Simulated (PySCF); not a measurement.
Stepwise substitution at one centre (Ga N(CH3)2-I). Gas-phase values, no solvent. One relaxed conformer stands for each flexible species; it need not be the lowest. Strings in code marks are SMILES.

The LUMO from two functionals at the same geometries (PBE0-D3(BJ)/def2-SVP), both in PySCF: PBE-D3(BJ)/def2-TZVP and PBE0-D3(BJ)/def2-TZVP. 

```csv
species,PBE-D3(BJ)/def2-TZVP (eV),PBE0-D3(BJ)/def2-TZVP (eV)
"1 of 3 N(CH3)2 replaced by I (`C[N](C)[Ga]([I])[N](C)C` (C–N–Ga–I torsion -16°, I–Ga–N–C torsion 161°))",-1.41,-0.50
2 of 3 N(CH3)2 replaced by I (`C[N](C)[Ga]([I])[I]` (C–N–Ga–I torsion 0°)),-2.41,-1.58
3 of 3 N(CH3)2 replaced by I (`[Ga]([I])([I])[I]`),-3.31,-2.55
```

Over these rows, drawn at random from the members with no instability flagged (it was tested for open shells, ions and some series alone), PBE minus PBE0-D3(BJ): mean -0.83 eV, from -0.91 eV to -0.76 eV.
